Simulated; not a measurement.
# Hf2NO2 MXene monolayer in a perpendicular field

Aim: how the Hf2NO2 MXene monolayer screens a field along its normal, and what the field does to its bands. A positive field points along +c.

Main program and level: unnamed code; plane-wave DFT, PBE-D3(BJ), built-in PAW (set soft_1); PAW set soft_1.

## (1) Set-up

The cell holds 5 atoms: 2 O, 2 Hf and 1 N. Cell: a = 3.217 Å, b = 3.217 Å, c = 41.025 Å, α = 90.0°, β = 90.0°, γ = 120.0°. Vacuum lies along c.

## (2) Relaxing the slab

The starting cell is a guess, so the in-plane lattice and the atoms are relaxed first, with the slab cut off from its images along the normal.

Contents of input.yaml:

```yaml
crystal:
  lattice:
    - [3.2175, 0.0, 0.0]
    - [-1.60875, 2.7864367367, 0.0]
    - [0.0, 0.0, 41.0246026426]
  atoms:
    - { symbol: O, position: [0.3333333333, 0.6666666667, 0.4387611053] }
    - { symbol: Hf, position: [0.6666666667, 0.3333333333, 0.4690541847], spin: 1.0 }
    - { symbol: "N", position: [0.0, 0.0, 0.5] }
    - { symbol: Hf, position: [0.3333333333, 0.6666666667, 0.5309458153], spin: 1.0 }
    - { symbol: O, position: [0.6666666667, 0.3333333333, 0.5612388947] }
  periodic: [true, true, false]
magnetization:
  spin_polarized: true
kpoints:
  mp_grid: { grid: [12, 12, 1] }
hamiltonian:
  xc: pbe
  dispersion: d3bj
  pseudopotentials: { kind: paw, paw: { folder: soft_1 } }
scf:
  occupations: { method: fermi_dirac, width: 0.05 }
  convergence: { dr2_threshold: 1.0e-09 }
relax:
  f_tol: 0.004
  max_steps: 90
  cell: {}
output:
  write_potential: true
  write_density: true
  volumetric_format: npy
```

The run is started by

```
dft run input.yaml --threads 2 --pin off --max-ram 3072MiB --backend cpu --events-out ev --progress --plain --runs-dir out
```

Numbers of over 12 decimals in the logs are rounded to 6 here.

What it wrote:

```text
Warning: relax.cell: scf.convergence.dr2_threshold = 1e-9 eV is looser than the 2.2149504457e-10 eV advised for a relaxation that steers and ends on the stress (1e-10 eV for each atom of the cell: 5, times the square of relax.cell.stress_2d_tol = 0.05 N/m over 15.0 Å (the atoms' height at the walk's start and 5 Å past either face), 3.328e-2 GPa, over a crystal's default 0.05). What an SCF threshold leaves in a stress goes as its square root, and in the free energy as the threshold itself, and one threshold admits the most on a small cell: [figures from the program's tests cut] Set scf.convergence.dr2_threshold to 2.2149504457e-10 eV or tighter. [rest of the remark cut]
Engine: dft, aarch64-unknown-linux-gnu
Pseudopotentials: kind: paw
Pseudopotential: O, paw, valence charge 6, recommended cutoff 420 eV (normal), soft_1/O.paw
Pseudopotential: Hf, paw, valence charge 26, recommended cutoff 420 eV (normal), soft_1/Hf.paw
Pseudopotential: N, paw, valence charge 5, recommended cutoff 420 eV (normal), soft_1/N.paw
Functional definition: PBE
  parameter kappa = 0.804
  parameter beta = 0.066725
  exchange = pbe_x(kappa = kappa, mu = beta*pi^2/3)
  correlation = pbe_c(beta = beta)
Crystal: 5 atoms, lattice volume = 367.800 Å³
Basis set: ecut = 420 eV, 7325 PW (Γ), exchange–correlation on 48×48×576 points (8 copies of the dense FFT grid, shifted against one another)
Bands: 43, of which v1, the nominal top of the filled ones, is band 35 counted from 1 (34 counted from 0)
Symmetry: 12 space group operations
Space group: P-3m1 (ITA 164), of the structure as read, at distance tolerance 7.2e-5 Å
Magnetic group: BNS 164.85 (UNI 1315), of the structure as read, at distance tolerance 7.2e-5 Å
k-points: 19 of 144
Non-local potential: O, projectors of the file, l = 0: 2, l = 1: 2, l = 2: 1
Non-local potential: Hf, projectors of the file, l = 0: 3, l = 1: 2, l = 2: 2, l = 3: 3
Non-local potential: N, projectors of the file, l = 0: 2, l = 1: 2, l = 2: 1
PAW form: soft (Blöchl's): semilocal exchange-correlation on the pseudo side does not see the compensation charge
PAW one-centre angular grid: O, 110 points (default); XC on 64 Gauss nodes
PAW one-centre angular grid: Hf, 590 points (default); XC on 64 Gauss nodes
PAW one-centre angular grid: N, 110 points (default); XC on 64 Gauss nodes
Initial density: superposition of atomic densities (neutral atoms: chi_scale 0, normalization atom)
Starting moments: Σ|m| = 2 μB on 2 of 5 sites
Initial wavefunctions: pseudopotential atomic-orbital guess
Functional: x = pbe(κ = 0.804, μ = 0.219515), c = pbe(β = 0.066725)
SCF iter   1: F=—  HF=-32975.773055 eV  |F-HF|=—  |Δ(HF+E_count)|=         —  Δρ=3.51e-2 (↑3.51e-2 ↓3.42e-2)  dr2=2.14e1  dr2_m=1.59e-1  M=0.447 μB ∫|m|=0.615 μB  β_m=0.30  ethr=3.10e-3  ⟨swp⟩=13.7  Hψ=10134  notcnv=0  defer=5
Mixer restart at iter 1: flushing history
preconditioner: auto → LDOS  [metal: Δε(μ)=0.048 eV  Ē_g=17.445 eV  σ=0.050 eV  W_gap=0.23  n_scr=26 (ndim 8)  ℏωp=15.6 eV  f_vac=0.805  D(μ)=0.64/eV (n_scr^D=6)]
spin=Collinear: LDOS preconditioning applied to the charge; magnetization (m = ρ↑ − ρ↓) channel mixes plain (no charge-response kernel on spin).
SCF iter   2: F=—  HF=-32971.165590 eV  |F-HF|=—  |Δ(HF+E_count)|=    4.61e0  Δρ=1.24e-2 (↑1.24e-2 ↓1.07e-2)  dr2=2.18e0  dr2_m=8.14e-2  M=0.393 μB ∫|m|=0.561 μB  β_m=0.36  ethr=3.10e-3  ⟨swp⟩=4.4  Hψ=4574  notcnv=0  defer=74
preconditioner: auto → Resta (q_TF=auto, 2.064 Å⁻¹)  ε∞=1.8  [insulator: Δε(μ)=0.118 eV  Ē_g=17.875 eV  σ=0.050 eV  W_gap=0.52  n_scr=26 (ndim 8)  ℏωp=15.6 eV  f_vac=0.809  D(μ)=1.07/eV (n_scr^D=8)  ε∞_Penn≈1.8  vacuum switching on, ρ_ref=2.3e-2 e/Å³]
spin=Collinear: Resta preconditioning applied to the charge; magnetization (m = ρ↑ − ρ↓) channel mixes plain (no charge-response kernel on spin).
SCF iter   3: F=—  HF=-32970.805850 eV  |F-HF|=—  |Δ(HF+E_count)|=   3.60e-1  Δρ=7.08e-3 (↑7.08e-3 ↓6.45e-3)  dr2=2.55e-1  dr2_m=3.25e-2  M=0.267 μB ∫|m|=0.422 μB  β_m=0.52  ethr=3.10e-3  ⟨swp⟩=3.3  Hψ=3279  notcnv=0  defer=67
SCF iter   4: F=—  HF=-32970.963997 eV  |F-HF|=—  |Δ(HF+E_count)|=         —  Δρ=4.68e-3 (↑4.68e-3 ↓4.04e-3)  dr2=2.96e-1  dr2_m=1.61e-2  M=0.082 μB ∫|m|=0.172 μB  β_m=0.52  ethr=3.70e-4  ⟨swp⟩=4.0  Hψ=4166  notcnv=0  defer=65
SCF iter   5: F=—  HF=-32970.933948 eV  |F-HF|=—  |Δ(HF+E_count)|=   3.00e-2  Δρ=1.25e-3 (↑1.11e-3 ↓1.25e-3)  dr2=1.60e-2  dr2_m=2.04e-3  M=0.041 μB ∫|m|=0.095 μB  β_m=0.51  ethr=3.70e-4  ⟨swp⟩=3.6  Hψ=3298  notcnv=0  defer=65
SCF iter   6: F=—  HF=-32970.934377 eV  |F-HF|=—  |Δ(HF+E_count)|=   4.28e-4  Δρ=8.63e-4 (↑8.63e-4 ↓6.56e-4)  dr2=5.71e-3  dr2_m=1.09e-3  M=0.029 μB ∫|m|=0.066 μB  β_m=0.53  ethr=2.33e-5  ⟨swp⟩=3.3  Hψ=3768  notcnv=0  defer=63
SCF iter   7: F=—  HF=-32970.934926 eV  |F-HF|=—  |Δ(HF+E_count)|=   5.49e-4  Δρ=3.77e-4 (↑3.77e-4 ↓3.31e-4)  dr2=2.13e-4  dr2_m=3.76e-4  M=0.017 μB ∫|m|=0.037 μB  β_m=0.60  ethr=8.28e-6  ⟨swp⟩=3.1  Hψ=3240  notcnv=0  defer=63
SCF iter   8: F=—  HF=-32970.935346 eV  |F-HF|=—  |Δ(HF+E_count)|=   4.20e-4  Δρ=1.50e-4 (↑1.44e-4 ↓1.50e-4)  dr2=3.02e-5  dr2_m=6.49e-5  M=0.007 μB ∫|m|=0.016 μB  β_m=0.58  ethr=3.09e-7  ⟨swp⟩=3.9  Hψ=4378  notcnv=0  defer=63
SCF iter   9: F=—  HF=-32970.935428 eV  |F-HF|=—  |Δ(HF+E_count)|=   8.20e-5  Δρ=5.46e-5 (↑5.46e-5 ↓5.39e-5)  dr2=1.44e-6  dr2_m=9.38e-6  M=0.003 μB ∫|m|=0.006 μB  β_m=0.77  ethr=4.38e-8  ⟨swp⟩=3.6  Hψ=4070  notcnv=0  defer=63
SCF iter  10: F=—  HF=-32970.935442 eV  |F-HF|=—  |Δ(HF+E_count)|=   1.46e-5  Δρ=1.85e-5 (↑1.46e-5 ↓1.85e-5)  dr2=1.87e-6  dr2_m=6.68e-7  M=0.001 μB ∫|m|=0.002 μB  β_m=0.73  ethr=2.09e-9  ⟨swp⟩=4.6  Hψ=4648  notcnv=0  defer=63
SCF iter  11: F=—  HF=-32970.935443 eV  |F-HF|=—  |Δ(HF+E_count)|=   6.21e-7  Δρ=4.60e-6 (↑4.60e-6 ↓2.57e-6)  dr2=4.21e-8  dr2_m=3.34e-8  M=0.000 μB ∫|m|=0.000 μB  β_m=0.72  ethr=2.09e-9  ⟨swp⟩=3.0  Hψ=3354  notcnv=0  defer=63
SCF iter  12: F=—  HF=-32970.935443 eV  |F-HF|=—  |Δ(HF+E_count)|=   3.76e-8  Δρ=1.54e-6 (↑1.44e-6 ↓1.54e-6)  dr2=1.82e-9  dr2_m=6.59e-9  M=0.000 μB ∫|m|=0.000 μB  β_m=0.86  ethr=6.10e-11  ⟨swp⟩=4.8  Hψ=4866  notcnv=0  defer=63
SCF iter  13: F=—  HF=-32970.935443 eV  |F-HF|=—  |Δ(HF+E_count)|=   1.11e-8  Δρ=5.03e-7 (↑5.03e-7 ↓2.50e-7)  dr2=7.00e-10  dr2_m=3.27e-10  M=0.000 μB ∫|m|=0.000 μB  β_m=0.87  ethr=2.64e-12  ⟨swp⟩=5.4  Hψ=4711  notcnv=0  defer=63
SCF iter  14: F=—  HF=-32970.935443 eV  |F-HF|=—  |Δ(HF+E_count)|=  3.64e-10  Δρ=3.46e-7 (↑2.40e-7 ↓3.46e-7)  dr2=1.18e-9  dr2_m=4.01e-11  M=0.000 μB ∫|m|=0.000 μB  β_m=0.71  ethr=1.01e-12  ⟨swp⟩=3.9  Hψ=3629  notcnv=0  defer=63
[...]
SCF 3 converged in 12 iterations: F = -32971.853082 eV  dr2 = 4.80e-11
relax step   3: F+E_penalty+E_count = -32971.85308203 eV  Δ(F+E_penalty+E_count) = -1.665e-1 eV  max|allowed force component| = 3.661e-1 eV/Å  Δτ_max = 0.1105 Å  P = -2.985 N/m  Ω = 376.438 Å³  energy of the carried Pulay correction = -3.757e-3 eV  fix = [c, alpha, beta]  reactions: c -0.000 N/m  (12 SCF iters, accepted)
[...]
relax step   4: F+E_penalty+E_count = -32971.89324127 eV  Δ(F+E_penalty+E_count) = -4.016e-2 eV  max|allowed force component| = 2.613e-1 eV/Å  Δτ_max = 0.0884 Å  P = -0.718 N/m  Ω = 366.445 Å³  energy of the carried Pulay correction = +5.972e-4 eV  fix = [c, alpha, beta]  reactions: c -0.000 N/m  (12 SCF iters, accepted)
[...]
relax step   5: F+E_penalty+E_count = -32971.89900906 eV  Δ(F+E_penalty+E_count) = -5.768e-3 eV  max|allowed force component| = 1.062e-2 eV/Å  Δτ_max = 0.0258 Å  P = -0.032 N/m  Ω = 367.093 Å³  energy of the carried Pulay correction = +3.117e-4 eV  fix = [c, alpha, beta]  reactions: c -0.000 N/m  (9 SCF iters, accepted)
[...]
relax step   6: F+E_penalty+E_count = -32971.89900878 eV  Δ(F+E_penalty+E_count) = +2.809e-7 eV  max|allowed force component| = 3.026e-3 eV/Å  Δτ_max = 0.0012 Å  P = +0.006 N/m  Ω = 367.117 Å³  energy of the carried Pulay correction = +3.007e-4 eV  fix = [c, alpha, beta]  reactions: c +0.000 N/m  (7 SCF iters, accepted)
Initial wavefunctions: pseudopotential atomic-orbital guess (no wavefunctions were taken with the density)
iter 1 solved again at ethr=6.08e-8 eV; its pass at ethr=3.10e-3 eV (dr2=4.19e-5 eV) is discarded
SCF iter   1: F=—  HF=-32971.898723 eV  |F-HF|=—  |Δ(HF+E_count)|=         —  Δρ=2.49e-6 (↑2.49e-6 ↓2.48e-6)  dr2=1.43e-8  dr2_m=1.71e-12  M=-0.000 μB ∫|m|=0.000 μB  β_m=0.65  ethr=6.08e-8  ⟨swp⟩=8.1  Hψ=20484  notcnv=0
preconditioner: auto → LDOS  [metal: Δε(μ)=0.038 eV  Ē_g=18.227 eV  σ=0.050 eV  W_gap=0.19  n_scr=26 (ndim 8)  ℏωp=15.6 eV  f_vac=0.820  D(μ)=2.58/eV (n_scr^D=14)]
spin=Collinear: LDOS preconditioning applied to the charge; magnetization (m = ρ↑ − ρ↓) channel mixes plain (no charge-response kernel on spin).
SCF iter   2: F=—  HF=-32971.898719 eV  |F-HF|=—  |Δ(HF+E_count)|=   4.23e-6  Δρ=8.84e-7 (↑8.84e-7 ↓8.80e-7)  dr2=3.55e-9  dr2_m=3.06e-13  M=-0.000 μB ∫|m|=0.000 μB  β_m=0.45  ethr=2.07e-11  ⟨swp⟩=7.5  Hψ=8498  notcnv=0
SCF iter   3: F=—  HF=-32971.898719 eV  |F-HF|=—  |Δ(HF+E_count)|=   1.80e-8  Δρ=5.45e-7 (↑5.45e-7 ↓5.45e-7)  dr2=7.66e-10  dr2_m=1.59e-13  M=-0.000 μB ∫|m|=0.000 μB  β_m=0.56  ethr=5.14e-12  ⟨swp⟩=3.2  Hψ=3654  notcnv=0
SCF iter   4: F=-32971.898719 eV  HF=-32971.898719 eV  |F-HF|=1.48e-9  |Δ(HF+E_count)|=   2.67e-9  Δρ=1.58e-7 (↑1.58e-7 ↓1.58e-7)  dr2=7.76e-11  dr2_m=2.06e-14  M=-0.000 μB ∫|m|=0.000 μB  ethr=1.11e-12  ⟨swp⟩=17.2  Hψ=18921  notcnv=0
the starting moments were not kept: the SCF closed with an absolute magnetisation of 4.7e-7 μB, where they sum to 2 μB in size (2 sites). That is at most 0.1 of that sum. Measured as dr2_m measures the in/out step, that magnetisation stands 1.5e-14 eV from none, at or under the dr2_threshold of 1.0e-9 eV: it is no larger than a step whose dr2_m would equal this threshold.
SCF 7 converged in 4 iterations: F = -32971.898719 eV  dr2 = 7.76e-11
relax step   7: F+E_penalty+E_count = -32971.89871891 eV  Δ(F+E_penalty+E_count) = +2.899e-4 eV  max|allowed force component| = 2.962e-3 eV/Å  Δτ_max = 0.0000 Å  P = -0.002 N/m  Ω = 367.117 Å³  fix = [c, alpha, beta]  reactions: c -0.000 N/m  stress off target by 2.02e-3 N/m on what of the cell is left free  SCF on the basis re-selected at this cell (its energy is not comparable with the rows above)  (4 SCF iters)
basis re-selected at this cell: Δ(F+E_penalty+E_count) = +2.899e-4 eV, ΔP = -0.008 N/m vs the last step (what re-selecting the basis moved, of the pressure what is left beyond the Pulay correction that the steps carried, after the strain that the cell walked since its last selection, with what the two solves' SCF thresholds leave and, on support functions, any second-order correction that the steps lacked; it is no m [...]
WARN: The output density's exchange-correlation potential varies sharply where the density is thin. Do not read a vacuum level from v_tot or v_xc, or from such a field of the output density. On a cell that repeats whose density bears no net charge and no dipole along the vacuum's axis use v_es (v_loc + v_h of the components); under efield.dipole_correction with no amplitude use v_es + v_field, which holds any externa [...]
SCF converged after 4 iterations
Magnetization: -0.0000 μB (34.5000 up, 34.5000 down)
Absolute magnetization: 0.0000 μB (∫|ρ↑−ρ↓|, with the PAW one-centre terms)
Spin contamination: 0.0000 ħ² per cell (⟨S²⟩ above its minimum at these occupations)
Per-site moments (μB) at R_I (Å): [(-1.4415340737967231e-8, 0.867742), (-5.832933829747394e-8, 0.867742), (1.5651603515934388e-8, 0.943236), (-5.832933837334292e-8, 0.867742), (-1.441534067457967e-8, 0.867742)]
Free energy (F): -32971.898719 eV
Harris-Foulkes:  -32971.898719 eV  (|F-HF|=1.48e-9)
Internal energy: -32971.879525 eV  (E = F + TS)
E sigma→0 (E₀):  -32971.889122 eV
Entropy (-TS):   -0.019194 eV (-3.839 meV/atom)
Fermi energy:    -4.545313 eV
--- Per-component energies (eV) ---
  E_band       = -1526.494451
  E_kinetic    = 1279.910392
  E_local      = -419913.402653  (includes V_loc(G=0)·N_el)
  E_nonlocal   = 264.458005
  E_hartree    = 208921.459941
  E_xc         = -736.227764
  E_vxc        = -768.560514  (∫ρ·V_xc dr)
  E_paw        = -15851.851804  (= ΣΔE_a)
  E_vpaw       = -231.822336  (= ΣTr[D̂ρ^β])
  E_aug_tail   = 0.002481  (compensation charges beyond the density's cutoff)
  E_ewald      = 193064.729381
  E_disp       = -0.957505  (pairwise vdW)
  E_smearing   = -0.019194  (= −TS)
  E_closure    = -0.000000  (closes the sum)
  Σ components = -32971.898719   (vs F -32971.898719, Δ=0.00e0)
--- Forces (eV/Å), atoms counted from 1 ---
  atom   1  O      0.00000000    -0.00000000    -0.00197848
  atom   2  Hf     0.00000000    -0.00000000     0.00296166
  atom   3  N      0.00000000     0.00000000     0.00000000
  atom   4  Hf    -0.00000000     0.00000000    -0.00296166
  atom   5  O      0.00000000     0.00000000     0.00197848
  max |Σ_I F_I| component: 4.34e-19 eV/Å
--- 2D stress c σ (N/m, compression-positive) ---
       -0.002022      -0.000000       0.000000
       -0.000000      -0.002022       0.000000
        0.000000       0.000000      -0.000000
  P = ½ c Tr σ = -0.0020 N/m
--- Band table (eV; the first three rows and the last of 38) ---
  k-point 0 ↑: bands = [... 31 lower, -8.3585, -7.8983, -7.8983, -3.9028, -3.9028, -3.8145, -2.2019, -2.0398, ... 4 higher]
  k-point 1 ↑: bands = [... 31 lower, -8.3649, -8.1826, -8.0615, -4.0838, -3.6712, -3.6370, -2.1521, -1.9808, ... 4 higher]
  k-point 2 ↑: bands = [... 31 lower, -9.2180, -8.4037, -8.0456, -4.5204, -3.2702, -3.1414, -1.9206, -1.7284, ... 4 higher]
  k-point 18 ↓: bands = [... 31 lower, -9.6618, -9.0281, -9.0281, -3.4390, -2.8644, -2.8644, -1.6301, -1.0291, ... 4 higher]
  the weakly bound empty levels are not read free of the cell's end (no_gap_told)
--- Relaxed structure (6 steps of the walk, 6 accepted, 1 SCFs on fresh bases) ---
  F+E_penalty+E_count = -32971.89871891 eV   max|allowed force component| = 2.962e-3 eV/Å   (the final SCF, on the basis selected at the relaxed cell)
  cell:  # Å, volume = 367.1175 Å³
    - [3.214512, 0, 0]
    - [-1.607256, 2.783849, 0]
    - [0, 0, 41.0246026426]
  atoms:
    - { symbol: O, position: [0.333333, 0.666667, 0.443298] }
    - { symbol: Hf, position: [0.666667, 0.333333, 0.467439] }
    - { symbol: N, position: [0, 0, 0.500000] }
    - { symbol: Hf, position: [0.333333, 0.666667, 0.532561] }
    - { symbol: O, position: [0.666667, 0.333333, 0.556702] }
```

The job ended after 3.3 min (2 threads of Arm Neoverse V1, shared host; peak memory 0.9 GiB; 6.5 min of CPU time).

Step by step:

| step | energy less that of the first step (eV) | largest force component (eV/Å) | volume (Å³) |
| --- | --- | --- | --- |
| 1 | 0.0000 | 4.5363 | 367.80 |
| 2 | -0.7512 | 2.5406 | 367.38 |
| 3 | -0.9176 | 0.3661 | 376.44 |
| 4 | -0.9578 | 0.2613 | 366.45 |
| 5 | -0.9636 | 0.0106 | 367.09 |
| 6 | -0.9636 | 0.0030 | 367.12 |
| 7* | -0.9633 | 0.0030 | 367.12 |

Relaxation steps marked * repeat the geometry before them on a plane-wave basis chosen anew for their cell, so energy and pressure can jump there.

The run keeps the 12 symmetry operations that it works with, so distortions that break them were not tested.

| cell as run | before | after | change |
| --- | --- | --- | --- |
| a (Å) | 3.217 | 3.215 | -0.1 % |
| b (Å) | 3.217 | 3.215 | -0.1 % |

The atoms that moved most (Å, along periodic axes as changes of fractional coordinates times the final cell, across vacuum about the mean position):

| atom | dx | dy | dz | length |
| --- | --- | --- | --- | --- |
| O5 | 0.000 | 0.000 | -0.186 | 0.186 |
| O1 | 0.000 | 0.000 | 0.186 | 0.186 |
| Hf2 | 0.000 | 0.000 | -0.066 | 0.066 |
| Hf4 | 0.000 | 0.000 | 0.066 | 0.066 |

The relaxed structure:

```xyz
5
Lattice="3.2145 0.0000 0.0000 -1.6073 2.7838 0.0000 0.0000 0.0000 41.0246" Properties=species:S:1:pos:R:3
O     0.0000    1.8559   18.1861
Hf    1.6073    0.9279   19.1765
N     0.0000    0.0000   20.5123
Hf    0.0000    1.8559   21.8481
O     1.6073    0.9279   22.8385
```

This step gave:

| Quantity | Value |
| --- | --- |
| energy at zero smearing | -32971.8891 eV |

The lattice constant a goes from 3.217 to 3.215 Å.

(Part 1 of 2 ends here.)

[Logs are printed without paths, hosts, clocks, repeated set-up lines and the standing remarks that a program may print on its own settings, such as how far it seeks lower states.]

[Hosts, paths, dates, database ids (printed as entryN), source tags and the programs' standing remarks are cut or masked in the printed files.]

[Maps of the electrostatic potential energy from the program leave out the sawtooth potential of an applied field or a dipole correction, so their vacuum need not be flat; planar profiles and work functions include it.]
